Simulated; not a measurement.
# Mg on Rh(111): change of the work function, part 4 of 4

How does Mg on the fcc site change the work function of Rh(111) as the layer fills?

Plane-wave DFT, PBE, built-in PAW.

So far, work function, upper face (eV): step 2 (the clean slab) 5.17; step 3 (37 atoms, coverage 0.111 ML, cell 3x3) 3.63; step 4 (17 atoms, coverage 0.25 ML, cell 2x2) 2.89.

### 5. The covered slab, k-mesh 6×6×1, coverage 0.5 ML (continued)

The steps of the relaxation:

| step | energy less that of the first step (eV) | largest force component (eV/Å) |
| --- | --- | --- |
| 1 | 0.0000 | 0.8222 |
| 2 | -0.2938 | 0.1626 |
| 3 | -0.3218 | 0.0826 |
| 4 | -0.3327 | 0.0360 |
| 5 | -0.3342 | 0.0101 |

The run keeps the 4 symmetry operations that it works with, so distortions that break them were not tested.

The atoms that moved most (Å):

| atom | dx | dy | dz | length |
| --- | --- | --- | --- | --- |
| Mg18 | 0.000 | -0.293 | -0.263 | 0.394 |
| Mg17 | 0.000 | -0.293 | -0.263 | 0.394 |
| Rh8 | 0.000 | 0.007 | 0.077 | 0.077 |
| Rh16 | 0.000 | 0.007 | 0.077 | 0.077 |
| Rh11 | 0.000 | 0.007 | 0.035 | 0.036 |
| Rh3 | 0.000 | 0.007 | 0.035 | 0.036 |
| Rh12 | 0.000 | -0.023 | 0.009 | 0.024 |
| Rh4 | 0.000 | -0.023 | 0.009 | 0.024 |

The relaxed structure:

```
Rh Mg
1.0
     5.37401    0.00000    0.00000
     2.68701    4.65403    0.00000
     0.00000    0.00000   27.04160
Rh Mg
16 2
Direct
  0.00000 0.00000 0.33282
  0.16667 0.16667 0.41395
  0.33262 0.33476 0.49625
  0.00246 0.99509 0.57624
  0.00000 0.50000 0.33282
  0.16667 0.66667 0.41395
  0.33353 0.83295 0.49448
  0.99925 0.50150 0.57875
  0.50000 0.00000 0.33282
  0.66667 0.16667 0.41395
  0.83262 0.33476 0.49625
  0.50246 0.99509 0.57624
  0.50000 0.50000 0.33282
  0.66667 0.66667 0.41395
  0.83353 0.83295 0.49448
  0.49925 0.50150 0.57875
  0.19810 0.10380 0.65744
  0.69810 0.10380 0.65744
```

The relaxation took 5 steps and lowered the energy by 0.33 eV; the largest force on the free atoms ends at 0.010 eV/Å.

The covered face has 3.73 eV, -1.43 eV against the clean one; the bare back face has moved by -0.01 eV, a measure of how thin the slab is.

### 6. Adsorbate added, k-mesh 12×12×1, coverage 1 ML

System of this step: Mg/Rh(111). The cell holds 5 atoms: 4 Rh and 1 Mg. Its edges and angles: a = 2.687 Å, b = 2.687 Å, c = 27.042 Å, α = 90.0°, β = 90.0°, γ = 60.0°. Vacuum lies along c.

Another coverage, to see how the dipoles act on each other as their distance changes.

input.yaml reads:

```yaml
crystal:
  lattice:
    - [2.6870057685, 0.0, 0.0]
    - [1.3435028843, 2.3270152556, 0.0]
    - [0.0, 0.0, 27.0415980123]
  atoms:
    - { symbol: Rh, position: [0.0, 0.0, 0.3328205676] }
    - { symbol: Rh, position: [0.3333333333, 0.3333333333, 0.4139522752] }
    - { symbol: Rh, position: [0.6666666667, 0.6666666667, 0.4949444203] }
    - { symbol: Rh, position: [0.0, 0.0, 0.5759204935] }
    - { symbol: Mg, position: [0.3333333333, 0.3333333333, 0.6671794324] }
kpoints:
  mp_grid: { grid: [12, 12, 1] }
hamiltonian:
  xc: pbe
scf:
  occupations: { method: fermi_dirac, width: 0.1 }
  convergence: { dr2_threshold: 1.0e-08 }
efield:
  axis: 3
  dipole_correction: true
  ramp_position: 0.97
  ramp_width: 0.06
relax:
  f_tol: 0.02
  max_steps: 60
  constraints: [{ sites: [0, 1] }]
output:
  write_potential: true
  write_density: true
  volumetric_format: npy
```

Launch:

```sh
dft run input.yaml --threads 4 --pin off --max-ram 16384MiB --backend cpu --events-out ev --progress --plain --runs-dir out
```

Numbers of over 12 decimals in the logs are rounded to 6 here.

Output:

```text
[...]
Crystal: 5 atoms, lattice volume = 169.083 Å³
Basis set: ecut = 420 eV, 3349 PW (Γ), exchange–correlation on 36×36×384 points (8 copies of the dense FFT grid, shifted against one another)
Bands: 47, of which v1, the nominal top of the filled ones, is band 39 counted from 1 (38 counted from 0)
Symmetry: 6 space group operations
[...]
--- Relaxed structure (4 steps of the walk, 4 accepted, 0 SCFs on fresh bases) ---
  F+E_penalty+E_count = -27534.22027503 eV   max|allowed force component| = 3.983e-3 eV/Å
  atoms:
[...]
- { symbol: Rh, position: [0.333333, 0.333333, 0.4139522752] }
    - { symbol: Rh, position: [0.666667, 0.666667, 0.495145] }
[...]
- { symbol: Mg, position: [0.333333, 0.333333, 0.661301] }
[key lines of the parts left out:]
SCF converged after 7 iterations
Free energy (F): -27534.220275 eV
Fermi energy:    5.438599 eV
Dipole field:    D = 0.037967 V/Å  (p = 0.035477 e·Å, saw-weighted, corrected)
Work function:   Φ+ = 4.1193 eV   Φ− = 5.1460 eV
```

Wall time 16 s (4 threads of Arm Neoverse V1, shared host); peak memory 0.51 GiB.

Relaxation path:

| step | energy less that of the first step (eV) | largest force component (eV/Å) |
| --- | --- | --- |
| 1 | 0.0000 | 0.8011 |
| 2 | -0.0624 | 0.3320 |
| 3 | -0.0747 | 0.0371 |
| 4 | -0.0749 | 0.0040 |

Forces are held to the 6 operations that the run works with; a distortion that breaks them can't arise in this run.

The atoms that moved most (Å):

| atom | dx | dy | dz | length |
| --- | --- | --- | --- | --- |
| Mg5 | 0.000 | 0.000 | -0.159 | 0.159 |
| Rh4 | 0.000 | 0.000 | 0.058 | 0.058 |
| Rh3 | 0.000 | 0.000 | 0.005 | 0.005 |

The relaxed structure:

```xyz
5
Lattice="2.6870 0.0000 0.0000 1.3435 2.3270 0.0000 0.0000 0.0000 27.0416" Properties=species:S:1:pos:R:3
Rh    0.0000    0.0000    9.0000
Rh    1.3435    0.7757   11.1939
Rh    2.6870    1.5513   13.3895
Rh    0.0000    0.0000   15.6320
Mg    1.3435    0.7757   17.8826
```

The relaxation took 4 steps and lowered the energy by 0.075 eV; the largest force on the free atoms ends at 0.0040 eV/Å.

The covered face has 4.12 eV, -1.05 eV against the clean one; the bare back face has moved by -0.02 eV, a measure of how thin the slab is.

### 7. Work function against coverage

This step: plane-wave DFT, PBE, built-in PAW; work function against coverage.

The runs are now put side by side.

This step gave:

```
work function of the clean face     : 5.167 eV
largest change of the work function : -2.273 eV
```

Table of work function of the covered face by coverage:

| coverage (adsorbates/nm²) | work function of the covered face (eV) |
| --- | --- |
| 0.00 | 5.17 |
| 1.78 | 3.63 |
| 4.00 | 2.89 |
| 8.00 | 3.73 |
| 15.99 | 4.12 |

The dipole per adsorbate comes from the change of the cell's dipole. Coverage, by row:

| coverage (1/nm²) | coverage (ML) | work function (eV) | change (eV) | dipole per adsorbate, positive end outwards (debye) | mean height of the added atoms over the highest substrate atom (Å) |
| --- | --- | --- | --- | --- | --- |
| 1.777 | 0.1111 | 3.63 | -1.538 | 2.3 | 2.066 |
| 3.998 | 0.25 | 2.894 | -2.273 | 1.51 | 2.019 |
| 7.997 | 0.5 | 3.734 | -1.433 | 0.474 | 2.128 |
| 15.99 | 1 | 4.119 | -1.048 | 0.17 | 2.251 |

### 8. Summary of results

| Property | Result |
| --- | --- |
| work function of the clean face | 5.17 eV |
| work function at 0.11 ML | 3.63 eV |
| work function at 0.25 ML | 2.89 eV |
| work function at 0.5 ML | 3.73 eV |
| work function at 1 ML | 4.12 eV |
| dipole per adsorbate at 0.11 ML, positive end outwards | 2.30 D |

In words: Mg lowers the work function of Rh(111) at the lowest coverage, by 1.54 eV: the adsorbate layer has its positive end outwards. The dipole per adsorbate falls from 2.30 to 0.17 D as the layer fills. Neighbouring dipoles depolarise each other, and heights and bonding change with coverage too. The work function passes a minimum near 0.25 ML among the coverages run and rises again. The slab has 4 layers, at the tabulated experimental lattice constant, one starting site was run, and quantum-size effects of a slab this thin can reach one or two tenths of an eV.

[Logs are printed without paths, hosts, clocks, repeated set-up lines and the standing remarks that a program may print on its own settings, such as how far it seeks lower states.]

[Hosts, paths, dates, database ids (printed as entryN), source tags and the programs' standing remarks are cut or masked in the printed files.]

[Maps of the electrostatic potential energy from the program leave out the sawtooth potential of an applied field or a dipole correction, so their vacuum need not be flat; planar profiles and work functions include it.]
